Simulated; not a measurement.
Input for the program: R-r2SCAN/def2-TZVPPD on CH2F2 (SMILES FCF) with ghost functions, monomers drawn apart or pushed together. Files ending in .json are basis or fitting sets from the Basis Set Exchange.

Input for the program:
```yaml
crystal:
  periodic: [false, false, false]
  atoms:
    - {symbol: F, position_ang: [0.28488723, 1.71787063, 5.93437632]}
    - {symbol: C, position_ang: [-0.12158617, 0.58448802, 6.57664552]}
    - {symbol: F, position_ang: [-1.46641029, 0.45397341, 6.40577983]}
    - {symbol: H, position_ang: [0.08753093, 0.69589347, 7.64161629]}
    - {symbol: H, position_ang: [0.37429509, -0.27085793, 6.11716290]}
basis:
  gaussian:
    orbitals: def2-TZVPPD.json
    ghost_atoms:
      - {symbol: As, position_ang: [0.63206435, -0.23862313, 0.26749612]}
      - {symbol: H, position_ang: [1.43484194, 1.00170855, -0.10226127]}
      - {symbol: H, position_ang: [-0.67700293, 0.53680216, 0.30633232]}
      - {symbol: H, position_ang: [0.43871891, -0.62958247, -1.19384199]}
hamiltonian:
  xc: {name: r2SCAN}
scf: {lower_state_search: off}
```

Program output:

```
Functional definition: r2SCAN
[...]
these checks for a lower state are left out or cut short: stability, starts, cluster_reference, orbital_swaps, neighbouring_geometries, increment
integrals: 0.16 GiB planned
1241 factors; their error is unknown
mean field: 1.06 GiB planned
mean field evaluation 1: about -6501.5878 eV, gradient 3.2e1 eV
mean field evaluation 2: about -6501.0677 eV, gradient 3.9e1 eV
mean field evaluation 4: about -6503.1909 eV, gradient 1.9e0 eV
mean field evaluation 8: about -6503.1990 eV, gradient 3.8e-2 eV
mean field evaluation 16: about -6503.1815 eV, gradient 1.5e-5 eV
mean field -6503.18148393 eV, -238.9875115195 hartree, gradient 3.9e-6 eV, S^2 0.000000; 0 other end points of the search recorded, 0 dependent functions left out
reference -6503.18149977 eV, -238.9875121019 hartree; 13, 13 occupied and 243, 243 virtual orbitals, 1241 factors
Total energy: -6503.18149977 eV, -238.9875121019 hartree
Checks for a lower state left out: stability, starts, cluster_reference, orbital_swaps, neighbouring_geometries, increment
```

The calculation finished and met its thresholds.

Cost: very roughly 5 core-seconds.
